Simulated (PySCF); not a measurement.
A series of substituents X on one scaffold: HS-X. All species are isolated molecules in the gas phase. One relaxed conformer stands for each flexible species; it need not be the lowest. Strings in code marks are SMILES.

All values below come from PBE-D3(BJ)/def2-TZVP // B3LYP-D3(BJ)/def2-TZVP (PySCF). Delta-SCF ions had no search for a lower state. Excitations are Tamm–Dancoff values on a coarser integration grid. The basis has no diffuse functions, so Rydberg states are missing or too high.

```csv
species,S1 excitation (TDA) (eV),vertical ionisation energy (Delta-SCF) (eV)
X = dimethylamino (`CN(C)S` (C–N–S–H torsion 67°)),5.08,–
X = trifluoromethyl (`FC(F)(F)S`),5.65,10.65
X = trimethylsilyl (`C[Si](C)(C)S` (C–Si–S–H torsion 180°)),___,8.85
"X = acetoxy (`O=C(OS)C` (O–C–O–S torsion -1°, C–O–S–H torsion 1°))",3.97,9.26
```

Some entries are withheld; supply them.


- X = trimethylsilyl (`C[Si](C)(C)S` (C–Si–S–H torsion 180°)), S1 excitation (TDA) (eV): 5.58
